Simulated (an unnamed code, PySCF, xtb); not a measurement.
Homolysis of single bonds, series Al Br-NH2. Gas-phase values, no solvent. Strings in code marks are SMILES.

Quantity: homolytic bond dissociation enthalpy at 298 K (no spin–orbit term), in eV. Thermal and zero-point terms are GFN2-xTB rigid-rotor harmonic values (xtb).

Level 1: frozen-core CCSD(T)/cc-pVTZ // PBE0-D3(BJ)/def2-TZVP (unnamed code)
Level 2: BP86/6-31G* // PBE0-D3(BJ)/def2-TZVP (PySCF)
Level 3: HF/6-31G* // PBE0-D3(BJ)/def2-TZVP (PySCF)
Level 4: HF/STO-3G // PBE0-D3(BJ)/def2-TZVP (PySCF)

```tsv
species	level 2	level 3	level 4
N–Al bond of `[NH2][Al]([NH2])[Br]`, giving `[NH2]` and `[NH2][Al][Br]`	4.22	3.25	4.29
Al–Br bond of `[NH2][Al]([NH2])[Br]`, giving `[Br]` and `[NH2][Al][NH2]`	4.49	3.67	5.12
N–Al bond of `[NH2][Al]([NH2])[NH2]`, giving `[NH2]` and `[NH2][Al][NH2]`	4.23	3.25	4.52
```

Task: What does level 1 give for each?

Result: 
- N–Al bond of `[NH2][Al]([NH2])[Br]`, giving `[NH2]` and `[NH2][Al][Br]`: 4.52
- Al–Br bond of `[NH2][Al]([NH2])[Br]`, giving `[Br]` and `[NH2][Al][NH2]`: 4.64
- N–Al bond of `[NH2][Al]([NH2])[NH2]`, giving `[NH2]` and `[NH2][Al][NH2]`: 4.51
